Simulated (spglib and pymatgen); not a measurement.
Sm3SbO7 in Cmcm

Space group Cmcm (No. 63); a = 7.567 Å, b = 10.735 Å, c = 7.614 Å, α = β = γ = 90.00°

```
atom  site  symmetry       x       y       z
----  ----  --------  ------  ------  ------
Sm      4b     2/m..  0.0000  0.5000  0.0000
Sm      8g       ..m  0.2660  0.2664  0.2500
Sb      4a     2/m..  0.0000  0.0000  0.0000
O      16h         1  0.1925  0.1228  0.0289
O       4c       m2m  0.0000  0.0636  0.7500
O       4c       m2m  0.0000  0.3702  0.2500
O       4c       m2m  0.0000  0.6353  0.2500
```

### Question
List all atoms of the conventional cell.

### Answer
44 atoms, in fractional coordinates:

| atom | x | y | z |
|---|---|---|---|
| Sm | 0.0000 | 0.5000 | 0.0000 |
| Sm | 0.0000 | 0.5000 | 0.5000 |
| Sm | 0.5000 | 0.0000 | 0.0000 |
| Sm | 0.5000 | 0.0000 | 0.5000 |
| Sm | 0.2340 | 0.2336 | 0.7500 |
| Sm | 0.2340 | 0.7664 | 0.2500 |
| Sm | 0.2660 | 0.2664 | 0.2500 |
| Sm | 0.2660 | 0.7336 | 0.7500 |
| Sm | 0.7340 | 0.2664 | 0.2500 |
| Sm | 0.7340 | 0.7336 | 0.7500 |
| Sm | 0.7660 | 0.2336 | 0.7500 |
| Sm | 0.7660 | 0.7664 | 0.2500 |
| Sb | 0.0000 | 0.0000 | 0.0000 |
| Sb | 0.0000 | 0.0000 | 0.5000 |
| Sb | 0.5000 | 0.5000 | 0.0000 |
| Sb | 0.5000 | 0.5000 | 0.5000 |
| O | 0.1925 | 0.1228 | 0.0289 |
| O | 0.1925 | 0.1228 | 0.4711 |
| O | 0.1925 | 0.8772 | 0.5289 |
| O | 0.1925 | 0.8772 | 0.9711 |
| O | 0.3075 | 0.3772 | 0.5289 |
| O | 0.3075 | 0.3772 | 0.9711 |
| O | 0.3075 | 0.6228 | 0.0289 |
| O | 0.3075 | 0.6228 | 0.4711 |
| O | 0.6925 | 0.3772 | 0.5289 |
| O | 0.6925 | 0.3772 | 0.9711 |
| O | 0.6925 | 0.6228 | 0.0289 |
| O | 0.6925 | 0.6228 | 0.4711 |
| O | 0.8075 | 0.1228 | 0.0289 |
| O | 0.8075 | 0.1228 | 0.4711 |
| O | 0.8075 | 0.8772 | 0.5289 |
| O | 0.8075 | 0.8772 | 0.9711 |
| O | 0.0000 | 0.0636 | 0.7500 |
| O | 0.0000 | 0.9364 | 0.2500 |
| O | 0.5000 | 0.4364 | 0.2500 |
| O | 0.5000 | 0.5636 | 0.7500 |
| O | 0.0000 | 0.3702 | 0.2500 |
| O | 0.0000 | 0.6298 | 0.7500 |
| O | 0.5000 | 0.1298 | 0.7500 |
| O | 0.5000 | 0.8702 | 0.2500 |
| O | 0.0000 | 0.3647 | 0.7500 |
| O | 0.0000 | 0.6353 | 0.2500 |
| O | 0.5000 | 0.1353 | 0.2500 |
| O | 0.5000 | 0.8647 | 0.7500 |

Structure: Materials Project mp-1191139, relaxed with DFT. Analysis: spglib and pymatgen, 0.01 Å.
